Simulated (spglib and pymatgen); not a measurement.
Space group P6₃22 (No. 182); a = 5.7444 Å, b = 5.7444 Å, c = 11.8511 Å, α = 90.00°, β = 90.00°, γ = 120.00°

```
atom  site  symmetry       x       y       z
----  ----  --------  ------  ------  ------
Ta      2a       32.  0.0000  0.0000  0.0000
Ta      4f       3..  0.6667  0.3333  0.0047
Fe      2c       3.2  0.3333  0.6667  0.2500
S      12i         1  0.0051  0.3365  0.3678
```

Problem. Do the factor-group analysis of the Γ-point phonons.

Solution. Point group 622, 20 atoms in the primitive cell, 60 modes. Γ = 4A1 + 6A2 + 5B1 + 5B2 + 10E1 + 10E2. Acoustic: A2 + E1. IR active: 5A2 + 9E1. Raman active: 4A1 + 9E1 + 10E2. Silent: 5B1 + 5B2. (Labels as in phonopy's character tables, standard setting.)

Problem. State what symmetry allows for the dielectric, piezoelectric and elastic tensors.

Solution. 
| Quantity | Value |
|---|---|
| Point group | 622 |
| Centre of inversion | no |
| Chiral (Sohncke) group | yes |
| Spontaneous polarisation | forbidden |
| Dielectric tensor | 2 independent; non-zero ε11, ε22, ε33 |
| Piezoelectric tensor | 1 independent; non-zero d14, d25 |
| Elastic tensor | 5 independent; non-zero C11, C12, C13, C22, C23, C33, C44, C55, C66 |

(Cartesian frame: a along x, b in the xy plane; Voigt indices.)

The structure is the DFT-relaxed one (GGA, GGA+U or r2SCAN) of Materials Project entry mp-1189616. Analysis: spglib and pymatgen, 0.01 Å.
